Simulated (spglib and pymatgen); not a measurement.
# NdMgSi$_{2}$: a form to analyse

Space group I4₁/amd, origin choice 1 (No. 141); a = b = 4.260 Å, c = 36.655 Å, α = β = γ = 90.00°

```csv
atom,site,symmetry,x,y,z
Nd,8e,2mm.,0.0000,0.0000,0.4223
Mg,8e,2mm.,0.0000,0.0000,0.2500
Si,8e,2mm.,0.0000,0.0000,0.0479
Si,8e,2mm.,0.0000,0.0000,0.1107
```

Question: Compute the powder pattern for neutron radiation (λ = 1.5401 Å).

Answer: Simulated powder pattern, neutron, λ = 1.5401 Å (kinematic, ideal powder, no thermal factors, coherent scattering alone; the 30 strongest lines at most, above 1 %, up to 2θ = 90°):

```json
[
 {"2θ (°)": "26.95", "d (Å)": "3.304", "I/Imax (%)": "10", "hkl": "(107)"},
 {"2θ (°)": "29.20", "d (Å)": "3.055", "I/Imax (%)": "5.6", "hkl": "(0 0 12)"},
 {"2θ (°)": "33.12", "d (Å)": "2.702", "I/Imax (%)": "100", "hkl": "(116)"},
 {"2θ (°)": "34.12", "d (Å)": "2.625", "I/Imax (%)": "12", "hkl": "(1 0 11)"},
 {"2θ (°)": "38.24", "d (Å)": "2.351", "I/Imax (%)": "32", "hkl": "(1 0 13)"},
 {"2θ (°)": "38.65", "d (Å)": "2.327", "I/Imax (%)": "7.2", "hkl": "(1 1 10)"},
 {"2θ (°)": "42.39", "d (Å)": "2.130", "I/Imax (%)": "57", "hkl": "(200)"},
 {"2θ (°)": "42.61", "d (Å)": "2.120", "I/Imax (%)": "5.9", "hkl": "(1 0 15)"},
 {"2θ (°)": "47.19", "d (Å)": "1.924", "I/Imax (%)": "6.7", "hkl": "(1 0 17)"},
 {"2θ (°)": "50.95", "d (Å)": "1.790", "I/Imax (%)": "6.4", "hkl": "(217)"},
 {"2θ (°)": "51.98", "d (Å)": "1.757", "I/Imax (%)": "18", "hkl": "(1 0 19)"},
 {"2θ (°)": "52.31", "d (Å)": "1.747", "I/Imax (%)": "7.9", "hkl": "(2 0 12)"},
 {"2θ (°)": "55.50", "d (Å)": "1.654", "I/Imax (%)": "10", "hkl": "(2 1 11)"},
 {"2θ (°)": "58.40", "d (Å)": "1.578", "I/Imax (%)": "31", "hkl": "(2 1 13)"},
 {"2θ (°)": "59.16", "d (Å)": "1.560", "I/Imax (%)": "6.4", "hkl": "(2 0 16)"},
 {"2θ (°)": "61.50", "d (Å)": "1.506", "I/Imax (%)": "31", "hkl": "(220)"},
 {"2θ (°)": "61.67", "d (Å)": "1.502", "I/Imax (%)": "6.5", "hkl": "(2 1 15)"},
 {"2θ (°)": "63.77", "d (Å)": "1.458", "I/Imax (%)": "6.7", "hkl": "(1 1 22)"},
 {"2θ (°)": "65.29", "d (Å)": "1.428", "I/Imax (%)": "8.0", "hkl": "(2 1 17)"},
 {"2θ (°)": "69.23", "d (Å)": "1.355", "I/Imax (%)": "24", "hkl": "(2 1 19)"},
 {"2θ (°)": "69.51", "d (Å)": "1.351", "I/Imax (%)": "5.1", "hkl": "(2 2 12)"},
 {"2θ (°)": "71.66", "d (Å)": "1.315", "I/Imax (%)": "56", "hkl": "(316)"},
 {"2θ (°)": "73.51", "d (Å)": "1.287", "I/Imax (%)": "5.9", "hkl": "(2 1 21)"},
 {"2θ (°)": "74.78", "d (Å)": "1.268", "I/Imax (%)": "11", "hkl": "(3 0 13)"},
 {"2θ (°)": "76.70", "d (Å)": "1.241", "I/Imax (%)": "11", "hkl": "(2 0 24)"},
 {"2θ (°)": "84.66", "d (Å)": "1.144", "I/Imax (%)": "9.4", "hkl": "(3 0 19)"},
 {"2θ (°)": "85.71", "d (Å)": "1.132", "I/Imax (%)": "20", "hkl": "(1 1 30)"},
 {"2θ (°)": "87.33", "d (Å)": "1.115", "I/Imax (%)": "8.7", "hkl": "(2 0 28)"},
 {"2θ (°)": "87.51", "d (Å)": "1.113", "I/Imax (%)": "5.6", "hkl": "(3 2 11)"},
 {"2θ (°)": "89.94", "d (Å)": "1.090", "I/Imax (%)": "18", "hkl": "(3 2 13)"}
]
```

Coordinates from mp-568049 of the Materials Project (computed, not measured). (spglib and pymatgen; tolerance 0.01 Å.)
